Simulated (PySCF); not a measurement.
Gas-phase reaction: 3 CH₃GeH₃ = 3 GeH₄ + C₃H₆ (propylene)

Computed with PySCF and rigid-rotor harmonic-oscillator thermochemistry at 1 bar. † marks an energy on the PBE0/def2-TZVP geometry and frequencies; other levels use their own. 6-31G* has spherical d functions here. All species are closed-shell singlets. B3LYP is the form with VWN-RPA correlation. Ge: all electrons, no relativistic terms.

B3LYP/def2-TZVP† gives ΔH°(298 K) = 134 kJ.

Task: What do ωB97M-V/def2-TZVP†, r2SCAN/def2-TZVP†, HF/6-31G* give?

Result: ωB97M-V/def2-TZVP†: 157 kJ; r2SCAN/def2-TZVP†: 161 kJ; HF/6-31G*: 124 kJ. For scale, ΔH°(298 K) is 134 kJ at this level, 157 kJ at ωB97M-V/def2-TZVP†, and runs from 75 to 179 kJ over the 20 levels computed.
